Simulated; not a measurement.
**Se on Cu(111): change of the work function**

How does Se on the fcc site change the work function of Cu(111) as the layer fills?

Program: an electronic-structure code. Level of theory: plane-wave DFT, PBE, built-in PAW. Results are calculated unless marked as measured.

## (1) The structure

The cell holds 4 atoms: 4 Cu. Cell: a = 2.553 Å, b = 2.553 Å, c = 24.253 Å, α = 90.0°, β = 90.0°, γ = 60.0°. Vacuum lies along c.

## (2) The clean slab

The bare slab comes first, as the zero from which every change is counted. The two lowest layers are held at bulk places and the upper ones relax. The dipole correction removes the false field that a one-sided slab makes across the periodic vacuum, so each face gets a flat vacuum level of its own.

Input file input.yaml:

```yaml
crystal:
  lattice:
    - [2.5526554801, 0.0, 0.0]
    - [1.27632774, 2.2106644929, 0.0]
    - [0.0, 0.0, 24.2527034153]
  atoms:
    - { symbol: Cu, position: [0.0, 0.0, 0.3710926508] }
    - { symbol: Cu, position: [0.3333333333, 0.3333333333, 0.4570308836] }
    - { symbol: Cu, position: [0.6666666667, 0.6666666667, 0.5429691164] }
    - { symbol: Cu, position: [0.0, 0.0, 0.6289073492] }
kpoints:
  mp_grid: { grid: [12, 12, 1] }
hamiltonian:
  xc: pbe
scf:
  occupations: { method: fermi_dirac, width: 0.1 }
  convergence: { dr2_threshold: 1.0e-08 }
efield:
  axis: 3
  dipole_correction: true
  ramp_position: 0.97
  ramp_width: 0.06
relax:
  f_tol: 0.02
  max_steps: 60
  constraints: [{ sites: [0, 1] }]
output:
  write_potential: true
  write_density: true
  volumetric_format: npy
```

Run with:

```bash
$ dft run input.yaml --threads 4 --pin off --max-ram 16384MiB --backend cpu --events-out ev --progress --plain --runs-dir out
```

Numbers of over 12 decimals in the logs are rounded to 6 here.

What it wrote:

```text
Engine: dft, aarch64-unknown-linux-gnu
Pseudopotentials: kind: paw
Pseudopotential: Cu, paw, valence charge 19, recommended cutoff 420 eV (normal), Cu.paw
Functional definition: PBE
  parameter kappa = 0.804
  parameter beta = 0.066725
  exchange = pbe_x(kappa = kappa, mu = beta*pi^2/3)
  correlation = pbe_c(beta = beta)
Crystal: 4 atoms, lattice volume = 136.860 Å³
Basis set: ecut = 420 eV, 2739 PW (Γ), exchange–correlation on 36×36×360 points (8 copies of the dense FFT grid, shifted against one another)
Bands: 46, of which v1, the nominal top of the filled ones, is band 38 counted from 1 (37 counted from 0)
Symmetry: 6 space group operations
k-points: 19 of 144 (time reversal used)
Non-local potential: Cu, projectors of the file, l = 0: 3, l = 1: 2, l = 2: 3, l = 3: 1
PAW form: soft (Blöchl's): semilocal exchange-correlation on the pseudo side does not see the compensation charge
PAW one-centre angular grid: Cu, 590 points (default); XC on 64 Gauss nodes
Initial density: superposition of atomic densities (neutral atoms: chi_scale 0, normalization atom), corrected by the library's trained network
Initial wavefunctions: pseudopotential atomic-orbital guess
Functional: x = pbe(κ = 0.804, μ = 0.219515), c = pbe(β = 0.066725)
SCF iter   1: F=—  HF=-26499.782585 eV  |F-HF|=—  |Δ(HF+E_count)|=         —  Δρ=1.47e-3  dr2=6.66e-3  ethr=1.77e-3  p=0.000 e·Å  D=5.28e-14 V/Å  ΔV_dip=-0.00 eV  dr2_dipole=2.85e-8  V_vac-E_F(+/−)=4.73/4.73 eV  ⟨swp⟩=8.5  Hψ=3842  notcnv=0  defer=14
efield: sawtooth ramp at fractional position 0.9700 (set: `efield.ramp_position`, or a place that a band, a saddle search or an elastic batch's reference lends), width 0.0600; the density the first Hamiltonian is built on has a dipole p = 0.000 e·Å; the dipole correction subtracts the counter field D = 5.28e-14 V/Å, which shifts the + side's vacuum level by -0.00 eV against the − side's; the planar-averaged density in the ramp window peaks in size at 4.1e-5 e/Å³
preconditioner: auto → LDOS  [insulator: Δε(μ)=0.354 eV  Ē_g=8.430 eV  σ=0.100 eV  W_gap=0.62  n_scr=18 (ndim 8)  ℏωp=21.1 eV  f_vac=0.614  D(μ)=1.13/eV (n_scr^D=8)  ε∞_Penn≈7.2  β→1.0]
SCF iter   2: F=—  HF=-26499.789730 eV  |F-HF|=—  |Δ(HF+E_count)|=   7.15e-3  Δρ=2.64e-3  dr2=1.12e-2  ethr=8.77e-6  p=0.000 e·Å  D=7.48e-6 V/Å  ΔV_dip=-0.00 eV  dr2_dipole=6.78e-8  V_vac-E_F(+/−)=4.82/4.82 eV  ⟨swp⟩=2.9  Hψ=2151  notcnv=0  defer=27
SCF iter   3: F=—  HF=-26499.788157 eV  |F-HF|=—  |Δ(HF+E_count)|=   1.57e-3  Δρ=2.15e-3  dr2=3.58e-3  ethr=8.77e-6  p=-0.000 e·Å  D=-6.60e-6 V/Å  ΔV_dip=0.00 eV  dr2_dipole=3.87e-9  V_vac-E_F(+/−)=4.78/4.78 eV  ⟨swp⟩=2.0  Hψ=1532  notcnv=0  defer=27
SCF iter   4: F=—  HF=-26499.787332 eV  |F-HF|=—  |Δ(HF+E_count)|=   8.24e-4  Δρ=2.43e-4  dr2=1.31e-4  ethr=4.72e-6  p=-0.000 e·Å  D=-1.36e-6 V/Å  ΔV_dip=0.00 eV  dr2_dipole=1.44e-9  V_vac-E_F(+/−)=4.77/4.77 eV  ⟨swp⟩=2.0  Hψ=1282  notcnv=0  defer=27
SCF iter   5: F=—  HF=-26499.787315 eV  |F-HF|=—  |Δ(HF+E_count)|=   1.71e-5  Δρ=1.75e-4  dr2=3.18e-5  ethr=1.73e-7  p=-0.000 e·Å  D=-7.63e-8 V/Å  ΔV_dip=0.00 eV  dr2_dipole=4.91e-13  V_vac-E_F(+/−)=4.78/4.78 eV  ⟨swp⟩=2.1  Hψ=1339  notcnv=0  defer=27
SCF iter   6: F=—  HF=-26499.787332 eV  |F-HF|=—  |Δ(HF+E_count)|=   1.71e-5  Δρ=1.60e-4  dr2=2.49e-5  ethr=4.18e-8  p=0.000 e·Å  D=1.03e-7 V/Å  ΔV_dip=-0.00 eV  dr2_dipole=2.58e-12  V_vac-E_F(+/−)=4.78/4.78 eV  ⟨swp⟩=2.3  Hψ=1426  notcnv=0  defer=27
SCF iter   7: F=—  HF=-26499.787333 eV  |F-HF|=—  |Δ(HF+E_count)|=   5.61e-7  Δρ=5.82e-5  dr2=3.29e-6  ethr=3.27e-8  p=0.000 e·Å  D=6.31e-8 V/Å  ΔV_dip=-0.00 eV  dr2_dipole=1.99e-12  V_vac-E_F(+/−)=4.78/4.78 eV  ⟨swp⟩=2.3  Hψ=1131  notcnv=0  defer=27
SCF iter   8: F=—  HF=-26499.787328 eV  |F-HF|=—  |Δ(HF+E_count)|=   4.62e-6  Δρ=1.25e-5  dr2=1.97e-7  ethr=4.33e-9  p=-0.000 e·Å  D=-1.65e-8 V/Å  ΔV_dip=0.00 eV  dr2_dipole=1.97e-13  V_vac-E_F(+/−)=4.78/4.78 eV  ⟨swp⟩=2.1  Hψ=1227  notcnv=0  defer=27
SCF iter   9: F=-26499.787329 eV  HF=-26499.787329 eV  |F-HF|=4.40e-9  |Δ(HF+E_count)|=   1.91e-7  Δρ=2.14e-6  dr2=4.91e-9  ethr=1.32e-11  p=0.000 e·Å  D=1.41e-7 V/Å  ΔV_dip=-0.00 eV  dr2_dipole=3.27e-12  V_vac-E_F(+/−)=4.79/4.79 eV  ⟨swp⟩=8.3  Hψ=6785  notcnv=0
SCF 1 converged in 9 iterations: F = -26499.787329 eV  dr2 = 4.91e-9
  greatest PAW one-centre occupation: 1.000 electrons in one spin orbital (limit 2), on the Cu atom at site 3 (counted from 0), in its partial waves of l = 0
relax step   1: F+E_penalty+E_count = -26499.78732861 eV  Δ(F+E_penalty+E_count) = +0.000e0 eV  max|allowed force component| = 1.263e-2 eV/Å  Δτ_max = 0.0000 Å  (9 SCF iters, accepted)
NSCF: frozen V_eff on 19 k-points
the band table was solved once a step of the walk had ended and its energy, with any forces and stress, was formed, with the checks that follow a solve (4566 applications of the Hamiltonian). They found nothing against the state; the energy, forces and stress were not computed again (output.eigenvalues in the input reference)
WARN: The input density's exchange-correlation potential varies sharply where the density is thin. Do not read a vacuum level from v_tot or v_xc, or from such a field of the output density. On a cell that repeats whose density bears no net charge and no dipole along the vacuum's axis use v_es (v_loc + v_h of the components); under efield.dipole_correction with no amplitude use v_es + v_field, which holds any external [...]
SCF converged after 9 iterations
Free energy (F): -26499.787329 eV
Harris-Foulkes:  -26499.787329 eV  (|F-HF|=4.40e-9)
Internal energy: -26499.748950 eV  (E = F + TS)
E sigma→0 (E₀):  -26499.768139 eV
Entropy (-TS):   -0.038378 eV (-9.595 meV/atom)
Fermi energy:    2.702448 eV
Dipole field:    D = -0.000003 V/Å  (p = -0.000002 e·Å, saw-weighted, corrected)
Work function:   Φ+ = 4.7859 eV   Φ− = 4.7858 eV
Levels:          The Fermi level and band energies are counted from a zero that moves with the ramp; work functions are not
--- Per-component energies (eV) ---
  E_band       = -2495.104472
  E_kinetic    = 1198.592197
  E_local      = -181627.940557  (includes V_loc(G=0)·N_el)
  E_nonlocal   = 1563.718188
  E_hartree    = 89322.477451
  E_xc         = -355.976174
  E_vxc        = -459.154348  (∫ρ·V_xc dr)
  E_paw        = -6655.772125  (= ΣΔE_a)
  E_vpaw       = -1815.295425  (= ΣTr[D̂ρ^β])
  E_aug_tail   = 0.001085  (compensation charges beyond the density's cutoff)
  E_efield     = 0.000000  (sawtooth field / dipole correction)
  E_vefield    = 0.000000  (∫n·V_field dr)
  E_ewald      = 70055.150985
  E_smearing   = -0.038378  (= −TS)
  E_closure    = -0.000000  (closes the sum)
  Σ components = -26499.787329   (vs F -26499.787329, Δ=0.00e0)
--- Forces (eV/Å), atoms counted from 1 ---
  atom   1  Cu     0.00000000     0.00000000     0.01262860
  atom   2  Cu     0.00000000     0.00000000     0.00864278
  atom   3  Cu    -0.00000000     0.00000000    -0.00864300
  atom   4  Cu    -0.00000000    -0.00000000    -0.01263042
  max |Σ_I F_I| component: 2.04e-6 eV/Å
--- Band table (eV; the first three rows and the last of 19) ---
  k-point 0: bands = [... 34 lower, 0.7015, 0.9883, 0.9883, 1.1278, 1.1278, 1.4792, 2.4508, 6.9317, ... 4 higher]
  k-point 1: bands = [... 34 lower, 0.7069, 0.7722, 0.9591, 0.9858, 1.1309, 1.9111, 3.0010, 7.1104, ... 4 higher]
  k-point 2: bands = [... 34 lower, 0.6428, 0.7099, 0.9780, 1.1384, 1.2113, 2.6414, 4.1277, 7.6456, ... 4 higher]
  k-point 18: bands = [... 34 lower, 1.0442, 1.0505, 6.1270, 6.3749, 6.3749, 7.1516, 7.1516, 7.9011, ... 4 higher]
--- Relaxed structure (1 steps of the walk, 1 accepted, 0 SCFs on fresh bases) ---
  F+E_penalty+E_count = -26499.78732861 eV   max|allowed force component| = 1.263e-2 eV/Å
  atoms:
    - { symbol: Cu, position: [0.0, 0.0, 0.3710926508] }
    - { symbol: Cu, position: [0.333333, 0.333333, 0.4570308836] }
    - { symbol: Cu, position: [0.666667, 0.666667, 0.5429691164] }
    - { symbol: Cu, position: [0.0, 0.0, 0.6289073492] }
```

It took 4.3 s on 4 threads of Arm Neoverse V1, shared host; peak memory 0.47 GiB.

No atom moved by 0.005 Å in the relaxation.

Numbers from this step:

| Property | Result |
| --- | --- |
| energy at zero smearing | -26499.7681 eV |
| work function, upper face | 4.786 eV |
| dipole along the normal | -2.12e-6 e·Å |

Running mean over 2.084 Å of the planar mean; the ramp of the sawtooth is left out. Electron's electrostatic potential energy less the Fermi level against z:

z (Å), electron's electrostatic potential energy less the Fermi level (eV) and a bar from the least value:
```
        3       4.79 ##############################
        4       4.79 ##############################
        5       4.78 ##############################
        6       4.73 ##############################
        7       4.11 #############################
        8      -2.75 #############
        9      -8.54 #
       10      -8.78 
       11      -8.83 
       12      -8.81 
       13      -8.82 
       14      -8.79 
       15      -8.69 
       16      -5.25 ########
       17       3.41 ###########################
       18       4.68 ##############################
       19       4.78 ##############################
       20       4.79 ##############################
       21       4.79 ##############################
```

The work function of the upper face is 4.79 eV.

(Continued in part 2 of 4.)

[Logs are printed without paths, hosts, clocks, repeated set-up lines and the standing remarks that a program may print on its own settings, such as how far it seeks lower states.]

[Hosts, paths, dates, database ids (printed as entryN), source tags and the programs' standing remarks are cut or masked in the printed files.]

[Maps of the electrostatic potential energy from the program leave out the sawtooth potential of an applied field or a dipole correction, so their vacuum need not be flat; planar profiles and work functions include it.]
